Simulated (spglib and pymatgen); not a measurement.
Space group I4mm (No. 107); a = b = 4.5506 Å, c = 10.3015 Å, α = β = γ = 90.00°

```json
[
 {"atom": "Ba", "site": "2a", "symmetry": "4mm", "x": "0.0000", "y": "0.0000", "z": "0.5912"},
 {"atom": "Ge", "site": "2a", "symmetry": "4mm", "x": "0.0000", "y": "0.0000", "z": "0.9982"},
 {"atom": "Ge", "site": "4b", "symmetry": "2mm.", "x": "0.0000", "y": "0.5000", "z": "0.3431"},
 {"atom": "Rh", "site": "2a", "symmetry": "4mm", "x": "0.0000", "y": "0.0000", "z": "0.2418"}
]
```

Describe the stacking of atomic layers parallel to (110) and the surface mesh of an ideal cut.

Surface mesh 6.073 Å × 6.073 Å, angle 116.0°, area 33.15 Å². The stacking repeats (up to a lateral shift) every 3.218 Å. Layers (atoms within 0.1 Å grouped), per mesh:

```csv
layer,height (Å),atoms,gap to next (Å)
1,0.00,Ge2,1.61
2,1.61,Ba Ge Rh,1.61
```

Coordinates from mp-1070247 of the Materials Project (computed, not measured). (spglib and pymatgen; tolerance 0.01 Å.)
